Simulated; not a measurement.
Input and output of a self-consistent single point for a (100) slab of BaHfO3 (cut from a parent of space group no. 221; 10 atoms in the cell) (unnamed code).

Level of theory: PBE (plane waves, PAW; the unnamed code).

The change in words: vacuum of 25 angstrom (first run: 14 Å). Reference geometry:
```yaml
crystal:
  lattice:
    - [4.19085, 0.00000, 0.00000]
    - [0.00000, 4.19085, 0.00000]
    - [0.00000, 0.00000, 20.28632]
  atoms:
    - { symbol: Ba, position: [0.00000, 0.00000, 0.44836] }
    - { symbol: Hf, position: [0.50000, 0.50000, 0.34506] }
    - { symbol: O, position: [0.00000, 0.50000, 0.34506] }
    - { symbol: O, position: [0.50000, 0.50000, 0.44836] }
    - { symbol: O, position: [0.50000, 0.00000, 0.34506] }
    - { symbol: Ba, position: [0.00000, 0.00000, 0.65494] }
    - { symbol: Hf, position: [0.50000, 0.50000, 0.55165] }
    - { symbol: O, position: [0.00000, 0.50000, 0.55165] }
    - { symbol: O, position: [0.50000, 0.50000, 0.65494] }
    - { symbol: O, position: [0.50000, 0.00000, 0.55165] }
```

Reference input (self-consistent single point, DFT, PBE, plane waves, default PAW files): basis.ecutwfc = 420 eV; kpoints.mp_grid.grid = 5 5 1; hamiltonian.xc = pbe; hamiltonian.pseudopotentials = {kind: paw} (the program's default PAW files); scf.occupations.method = fermi_dirac; scf.occupations.width = 0.05 eV. This run's input differs from it in these lines:

Input for the unnamed code:
```diff
@@ -5,14 +5,14 @@
     - [0.000000, 4.190850, 0.000000]
-    - [0.000000, 0.000000, 20.286319]
+    - [0.000000, 0.000000, 31.286325]
   atoms:
-    - { symbol: Ba, position_ang: [0.000000, 0.000000, 9.095513] }
-    - { symbol: Hf, position_ang: [2.095425, 2.095425, 6.999997] }
-    - { symbol: O, position_ang: [0.000000, 2.095425, 6.999997] }
-    - { symbol: O, position_ang: [2.095425, 2.095425, 9.095513] }
-    - { symbol: O, position_ang: [2.095425, 0.000000, 6.999997] }
-    - { symbol: Ba, position_ang: [0.000000, 0.000000, 13.286322] }
-    - { symbol: Hf, position_ang: [2.095425, 2.095425, 11.190907] }
-    - { symbol: O, position_ang: [0.000000, 2.095425, 11.190907] }
-    - { symbol: O, position_ang: [2.095425, 2.095425, 13.286322] }
-    - { symbol: O, position_ang: [2.095425, 0.000000, 11.190907] }
+    - { symbol: Ba, position_ang: [0.000000, 0.000000, 14.595509] }
+    - { symbol: Hf, position_ang: [2.095425, 2.095425, 12.500013] }
+    - { symbol: O, position_ang: [0.000000, 2.095425, 12.500013] }
+    - { symbol: O, position_ang: [2.095425, 2.095425, 14.595509] }
+    - { symbol: O, position_ang: [2.095425, 0.000000, 12.500013] }
+    - { symbol: Ba, position_ang: [0.000000, 0.000000, 18.786312] }
+    - { symbol: Hf, position_ang: [2.095425, 2.095425, 16.690910] }
+    - { symbol: O, position_ang: [0.000000, 2.095425, 16.690910] }
+    - { symbol: O, position_ang: [2.095425, 2.095425, 18.786312] }
+    - { symbol: O, position_ang: [2.095425, 0.000000, 16.690910] }
 basis:
```

Output (repeated stretches shortened):

```
SCF iter   1: F=—  HF=-46762.403554 eV  |F-HF|=—  |Δ(HF+E_count)|=         —  Δρ=1.24e-3  dr2=5.52e-2  ethr=1.77e-3  ⟨swp⟩=12.2  Hψ=2004  notcnv=0  defer=2
all-band conjugate gradients solve this SCF's bands
preconditioner: auto → Resta (q_TF=auto, 2.080 Å⁻¹)
SCF iter   2: F=—  HF=-46762.402252 eV  |F-HF|=—  |Δ(HF+E_count)|=   1.30e-3  Δρ=1.10e-3  dr2=6.15e-3  ethr=5.11e-5  ⟨swp⟩=3.2  Hψ=763  notcnv=0  defer=29
   [... lines left out ...]
SCF iter   6: F=—  HF=-46762.402764 eV  |F-HF|=—  |Δ(HF+E_count)|=   1.65e-4  Δρ=2.97e-5  dr2=4.77e-6  ethr=3.53e-8  ⟨swp⟩=2.0  Hψ=732  notcnv=0  defer=30
SCF iter   7: F=—  HF=-46762.402766 eV  |F-HF|=—  |Δ(HF+E_count)|=   1.40e-6  Δρ=1.55e-5  dr2=1.14e-6  ethr=4.42e-9  ⟨swp⟩=2.0  Hψ=613  notcnv=0  defer=30
SCF iter   8: F=—  HF=-46762.402766 eV  |F-HF|=—  |Δ(HF+E_count)|=   2.07e-7  Δρ=4.63e-6  dr2=1.04e-7  ethr=1.06e-9  ⟨swp⟩=2.0  Hψ=667  notcnv=0  defer=30
SCF iter   9: F=-46762.402766 eV  HF=-46762.402766 eV  |F-HF|=2.12e-8  |Δ(HF+E_count)|=   2.51e-7  Δρ=2.03e-6  dr2=1.92e-8  ethr=9.26e-11  ⟨swp⟩=16.7  Hψ=2176  notcnv=0
SCF 1 converged in 9 iterations: F = -46762.402766 eV  dr2 = 1.92e-8
Free energy (F): -46762.402766 eV
Internal energy: -46762.402766 eV  (E = F + TS)
E sigma→0 (E₀):  -46762.402766 eV
Fermi energy:    1.591000 eV
--- Forces (eV/Å), atoms counted from 1 ---
  atom   1  Ba    -0.00000000     0.00000000    -0.76957967
  atom   2  Hf    -0.00000000     0.00000000     1.88264405
  atom   3  O     -0.00000000     0.00000000    -0.14062501
  atom   4  O     -0.00000000     0.00000000    -1.37968310
  atom   5  O      0.00000000     0.00000000    -0.14062501
  atom   6  Ba     0.00000000     0.00000000    -0.78398706
  atom   7  Hf    -0.00000000     0.00000000     1.11428847
  atom   8  O      0.00000000     0.00000000     0.07412617
  atom   9  O     -0.00000000     0.00000000     0.06927736
  atom  10  O      0.00000000     0.00000000     0.07412617
--- Stress (GPa, compression-positive) ---
       -1.418452       0.000000       0.000000
        0.000000      -1.418452       0.000000
        0.000000       0.000000      -1.083925
  P = ⅓ Tr σ = -1.3069 GPa (-13.069 kbar)
  The stress holds the Pulay correction. Without it, at fixed plane waves, as pw.x and ABINIT print it: P = -1.4509 GPa
```

The run converged in 9 iterations. Against the reference run the free energy hardly moves (within 1 meV/atom), the largest force goes from 1.950 to 1.883 eV/Å and the gap on the mesh goes from 2.072 to 1.868 eV.

The starting cell has typed, rounded lattice constants, without a prior relaxation at this level. The slab is cut from that crystal, and its faces are unrelaxed. Its lattice was rescaled by up to half a per cent. Spin-orbit coupling is off. Spin polarisation is off, though cut faces can carry moments; a gap of a slab can lie between surface states. The two faces of this cut differ, and no dipole correction was used. Forces in this geometry exceed 1 eV/Å.
